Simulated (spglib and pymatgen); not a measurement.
# AlVF5 in Immm

Space group Immm (No. 71); a = 3.601 Å, b = 6.330 Å, c = 7.720 Å, α = 90.00°, β = 90.00°, γ = 90.00°

| atom | site | symmetry | x | y | z |
|---|---|---|---|---|---|
| Al | 2c | mmm | 0.0000 | 0.0000 | 0.5000 |
| V | 2a | mmm | 0.0000 | 0.0000 | 0.0000 |
| F | 4h | m2m | 0.5000 | 0.2047 | 0.0000 |
| F | 4i | mm2 | 0.0000 | 0.0000 | 0.2682 |
| F | 2d | mmm | 0.0000 | 0.5000 | 0.0000 |

All V atoms are moved by 0.15 Å along [110], the rest is kept.

**Question.** Which space group has the crystal after this change?

**Answer.** Monoclinic, point group m (order 2, from 8), Pearson symbol mS14. Sites in one of the equivalent settings:

Space group Cm (No. 8); a = 7.283 Å, b = 7.720 Å, c = 3.601 Å, α = 90.00°, β = 119.63°, γ = 90.00°

```
atom  site  symmetry       x       y       z
----  ----  --------  ------  ------  ------
Al      2a         m  0.0000  0.5000  0.0000
V       2a         m  0.9794  0.0000  0.0000
F       2a         m  0.7047  0.5000  0.7047
F       2a         m  0.2953  0.5000  0.2953
F       4b         1  0.0000  0.2682  0.0000
F       2a         m  0.0000  0.5000  0.5000
```

Structure: Materials Project mp-1248567, relaxed with DFT. Analysis: spglib and pymatgen, 0.01 Å.
